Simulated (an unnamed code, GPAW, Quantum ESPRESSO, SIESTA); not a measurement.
**One structure in several programs: In3Pd2 (P1, 5 atoms in the cell)**

Self-consistent single point.

```
In3Pd2
1.0
    4.56122     0.00000     0.00000
   -2.28061     3.95013     0.00000
    0.00000     0.00000     5.56368
In Pd
3 2
Direct
  0.99324   0.99020   0.00280
  0.32911   0.67278   0.64023
  0.67875   0.34259   0.34094
  0.33209   0.67451   0.14445
  0.66681   0.31991   0.87157
```

Shared settings, as the unnamed code writes them: kpoints.mp_grid.grid = 4 4 3; scf.occupations.method = fermi_dirac; scf.occupations.width = 0.05 eV. Potentials and cutoffs stand in the table.

```json
[
 {"code": "Quantum ESPRESSO", "model": "PBEsol, GBRV 1.5 ultrasoft (PBESOL) pseudopotentials", "pressure (GPa)": "-1.86", "largest force (eV/Å)": "1.234", "cutoff": "40 Ry"},
 {"code": "SIESTA", "model": "GGA PBEsol, numerical atomic orbitals TZP, PseudoDojo PBEsol standard norm-conserving potentials (rewritten from UPF to PSML)", "pressure (GPa)": "-0.52", "largest force (eV/Å)": "1.465", "cutoff": "grid 300 Ry"},
 {"code": "unnamed code", "model": "PBEsol, PAW files made with PBE", "pressure (GPa)": "-0.86", "largest force (eV/Å)": "1.243", "cutoff": "420 eV"},
 {"code": "GPAW", "model": "PBEsol, GPAW PAW datasets PBEsol (made by gpaw-setup)", "pressure (GPa)": "-1.09", "largest force (eV/Å)": "1.250", "cutoff": "600 eV"}
]
```

Size of the force on each atom (eV/Å): Sizes of forces hide their directions.

```
code                In1    In2    In3    Pd4    Pd5
----------------  -----  -----  -----  -----  -----
Quantum ESPRESSO  0.330  0.202  1.234  0.331  1.171
SIESTA            0.369  0.224  1.465  0.377  1.343
unnamed           0.332  0.203  1.243  0.331  1.170
GPAW              0.329  0.198  1.250  0.330  1.181
```

On the unnamed code's run: spin polarisation is off.

The spread over the programs that give each value: pressure within 1.34 GPa; largest force within 0.231 eV/Å.

SIESTA uses small atom-centred bases, whose incompleteness enters pressures, forces and empty levels differently from a plane-wave cutoff. The unnamed code's pressure is given at a fixed set of plane waves, as the other plane-wave codes print theirs. In the force vectors, SIESTA (by 0.223) lies more than 0.08 eV/Å from the median of the plane-wave programs.

On the base mesh (5 5 3) the same programs gave: the unnamed code pressure -1.02 GPa; Quantum ESPRESSO pressure -2.02 GPa; GPAW pressure -1.20 GPa; SIESTA pressure -0.74 GPa.

The starting cell comes from a database of computed structures (which also holds hypothetical and non-ambient phases and stackings), without a prior relaxation at this level. Its atoms were displaced at random from the sites of space group no. 164.

Keys are those of the unnamed code.
